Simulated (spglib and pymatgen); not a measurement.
## Ce3CI5 structure problem

This cell was written in a non-standard basis with a shifted origin.

```xyz
18
Lattice="-4.3976 -10.4960 -3.4050 3.3300 -8.5929 -3.3293 2.2901 -15.0734 3.8772" Properties=species:S:1:pos:R:3 pbc="T T T"
C      0.0886   -21.4418    -0.3459
C     -0.9437   -22.0995    -1.0703
Ce     1.7858   -20.3640     0.8844
Ce     1.7566   -12.6813     1.1045
Ce     1.1157   -23.7591    -1.1603
Ce     0.3493   -20.6622    -2.8801
Ce    -0.1646   -16.3986    -5.7425
Ce    -1.9708   -19.7823    -0.2558
I     -1.8053   -10.5215    -2.4787
I     -0.7978   -25.7068    -2.9034
I      1.9229   -15.2236    -3.6632
I      3.9116   -22.8256     0.4347
I      2.9609   -18.8126    -1.7751
I     -1.3400   -17.9465    -2.8146
I     -2.3553   -14.2761    -4.7519
I     -0.0573   -17.8346     1.4872
I      2.6594   -11.3412    -1.5544
I     -0.7899   -14.1918    -0.5415
```

Problem. Reduce this cell to its standard setting and name the space group.

Solution. Triclinic, point group -1, Pearson symbol aP18; the primitive cell holds 18 atoms. Sites, in one of the equivalent choices of origin:

Space group P-1 (No. 2); a = 7.9588 Å, b = 9.7474 Å, c = 9.7985 Å, α = 107.19°, β = 96.72°, γ = 104.80°

```
atom  site  symmetry       x       y       z
----  ----  --------  ------  ------  ------
Ce      2i         1  0.1081  0.0401  0.7749
Ce      2i         1  0.3820  0.1338  0.1800
Ce      2i         1  0.9689  0.2656  0.0782
C       2i         1  0.0887  0.0302  0.0414
I       2i         1  0.8100  0.2721  0.3653
I       2i         1  0.0902  0.3754  0.8181
I       2i         1  0.4531  0.8031  0.0954
I       2i         1  0.2603  0.0867  0.4658
I       2i         1  0.3503  0.4587  0.2761
```

The structure is the DFT-relaxed one (GGA, GGA+U or r2SCAN) of Materials Project entry mp-573743. By spglib and pymatgen, symprec 0.01 Å.
